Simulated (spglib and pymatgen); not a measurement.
## K(TeMo)3: a form to analyse

Space group P6₃/m (No. 176); a = b = 9.8257 Å, c = 4.6018 Å, α = β = 90.00°, γ = 120.00°

```tsv
atom	site	symmetry	x	y	z
K	2c	-6..	0.3333	0.6667	0.2500
Te	6h	m..	0.3585	0.0599	0.2500
Mo	6h	m..	0.1391	0.1675	0.2500
```

Task: List the strongest reflections for Cu Kα radiation (λ = 1.54184 Å).

Result: Simulated powder pattern, Cu Kα, λ = 1.54184 Å (kinematic, ideal powder, no thermal factors, no anomalous dispersion; the 30 strongest lines at most, above 1 %, up to 2θ = 90°):

| 2θ (°) | I/Imax (%) | hkl |
|---|---|---|
| 10.40 | 100 | (1 0 -1 0) |
| 26.54 | 32 | (1 1 -2 1) |
| 27.74 | 17 | (1 2 -3 0)+(2 1 -3 0) |
| 28.57 | 8.2 | (2 0 -2 1) |
| 31.54 | 8.5 | (3 0 -3 0) |
| 34.01 | 20 | (1 2 -3 1)+(2 1 -3 1) |
| 36.58 | 5.5 | (2 2 -4 0) |
| 37.24 | 3.8 | (3 0 -3 1) |
| 38.13 | 12 | (1 3 -4 0)+(3 1 -4 0) |
| 39.15 | 19 | (0002) |
| 40.62 | 7.2 | (1 0 -1 2) |
| 41.68 | 34 | (2 2 -4 1) |
| 43.07 | 32 | (1 3 -4 1)+(3 1 -4 1) |
| 46.52 | 4.3 | (3 2 -5 0)+(2 3 -5 0) |
| 48.66 | 7.1 | (1 2 -3 2)+(2 1 -3 2) |
| 50.80 | 14 | (2 3 -5 1)+(3 2 -5 1) |
| 51.12 | 4.2 | (3 0 -3 2) |
| 54.66 | 3.4 | (2 2 -4 2) |
| 55.80 | 7.5 | (1 3 -4 2)+(3 1 -4 2) |
| 60.59 | 7.3 | (5 1 -6 0)+(1 5 -6 0) |
| 62.38 | 3.5 | (3 2 -5 2)+(2 3 -5 2) |
| 68.91 | 3.1 | (5 2 -7 0)+(2 5 -7 0) |
| 72.67 | 6.4 | (2 2 -4 3) |
| 72.89 | 4.5 | (6 1 -7 0)+(1 6 -7 0) |
| 73.65 | 6.4 | (1 3 -4 3)+(3 1 -4 3) |
| 74.54 | 7.9 | (5 1 -6 2)+(1 5 -6 2) |
| 79.46 | 3.7 | (2 3 -5 3)+(3 2 -5 3) |
| 81.98 | 9.3 | (3 5 -8 1)+(7 0 -7 1) |
| 82.23 | 3.9 | (5 2 -7 2)+(2 5 -7 2) |
| 86.01 | 6.0 | (6 1 -7 2)+(1 6 -7 2) |

Structure: Materials Project mp-1103956, relaxed with DFT. Analysis: spglib and pymatgen, 0.01 Å.
